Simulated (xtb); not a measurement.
xtb input (GFN2-xTB):

```bash
xtb mol.xyz --gfn 2 --sp --chrg -1 --uhf 0
```
mol.xyz:
```
4

Si     0.00745665    -0.03441477     0.64281757
Br    -1.20138404    -1.73226734    -0.16477126
Br     2.10477052    -0.16420213    -0.11917239
Br    -0.90636913     1.91023537     0.02681663
```

End of the output:

```
         :::::::::::::::::::::::::::::::::::::::::::::::::::::
         ::                     SUMMARY                     ::
         :::::::::::::::::::::::::::::::::::::::::::::::::::::
         :: total energy             -14.319305489931 Eh    ::
         :: gradient norm              0.072698501081 Eh/a0 ::
         :: HOMO-LUMO gap              4.043753190080 eV    ::
         ::.................................................::
         :: SCC energy               -14.338931382536 Eh    ::
         :: -> isotropic ES            0.129844843202 Eh    ::
         :: -> anisotropic ES         -0.007523282169 Eh    ::
         :: -> anisotropic XC         -0.020336546488 Eh    ::
         :: -> dispersion             -0.005430609722 Eh    ::
         :: repulsion energy           0.019625892605 Eh    ::
         :: add. restraining           0.000000000000 Eh    ::
         :: total charge              -1.000000000000 e     ::
         :::::::::::::::::::::::::::::::::::::::::::::::::::::

           -------------------------------------------------
          |                Property Printout                |
           -------------------------------------------------

    * Orbital Energies and Occupations

         #    Occupation            Energy/Eh            Energy/eV
      -------------------------------------------------------------
         1        2.0000           -0.6946399             -18.9021
         2        2.0000           -0.6839780             -18.6120
         3        2.0000           -0.6839780             -18.6120
         4        2.0000           -0.4454756             -12.1220
         5        2.0000           -0.2847952              -7.7497
         6        2.0000           -0.2847952              -7.7497
         7        2.0000           -0.2684272              -7.3043
         8        2.0000           -0.2578123              -7.0154
         9        2.0000           -0.2578123              -7.0154
        10        2.0000           -0.2545553              -6.9268
        11        2.0000           -0.2545553              -6.9268
        12        2.0000           -0.2521226              -6.8606
Note: The following floating-point exceptions are signalling: IEEE_DENORMAL
normal termination of xtb
        13        2.0000           -0.1683048              -4.5798 (HOMO)
        14                         -0.0196996              -0.5361 (LUMO)
        15                         -0.0140614              -0.3826
        16                         -0.0140614              -0.3826
        17                          0.1374502               3.7402
        18                          0.1374502               3.7402
        19                          0.1380299               3.7560
        20                          0.1775245               4.8307
        21                          0.1775245               4.8307
        22                          0.2039849               5.5507
        23                          0.2039849               5.5507
        24                          0.2044520               5.5634
       ...                                ...                  ...
        36                          1.2299886              33.4697
      -------------------------------------------------------------
                  HL-Gap            0.1486052 Eh            4.0438 eV
             Fermi-level           -0.0940022 Eh           -2.5579 eV

     #   Z          covCN         q      C6AA      α(0)
     1  14 Si       2.481     0.394   180.476    29.405
     2  35 Br       0.857    -0.465   198.141    22.695
     3  35 Br       0.857    -0.465   198.141    22.695
     4  35 Br       0.857    -0.465   198.141    22.695

 Mol. C6AA /au·bohr⁶  :       3056.536835
 Mol. C8AA /au·bohr⁸  :     199153.364026
 Mol. α(0) /au        :         97.490621

Wiberg/Mayer (AO) data.
largest (>0.10) Wiberg bond orders for each atom

 ---------------------------------------------------------------------------
     #   Z sym  total        # sym  WBO       # sym  WBO       # sym  WBO
 ---------------------------------------------------------------------------
     1  14 Si   2.910 --     4 Br   0.970     2 Br   0.970     3 Br   0.970
     2  35 Br   1.039 --     1 Si   0.970
     3  35 Br   1.039 --     1 Si   0.970
     4  35 Br   1.039 --     1 Si   0.970
 ---------------------------------------------------------------------------

Topologies differ in total number of bonds
Writing topology from bond orders to xtbtopo.mol

molecular dipole:
                 x           y           z       tot (Debye)
 q only:        0.008      -0.038       0.704
   full:       -0.001       0.004      -0.070       0.177
molecular quadrupole (traceless):
                xx          xy          yy          xz          yz          zz
 q only:       -5.824      -0.011      -5.777       0.202      -0.933      11.601
  q+dip:       -8.063      -0.015      -7.997       0.280      -1.292      16.060
   full:       -6.624      -0.012      -6.570       0.230      -1.061      13.194

           -------------------------------------------------
          | TOTAL ENERGY              -14.319305489931 Eh   |
          | GRADIENT NORM               0.072698501081 Eh/α |
          | HOMO-LUMO GAP               4.043753190080 eV   |
           -------------------------------------------------

------------------------------------------------------------------------
------------------------------------------------------------------------
 total:
 SCF:
```

This state (charge -1, singlet) is run at the relaxed geometry of the species with charge 0 and multiplicity 2.
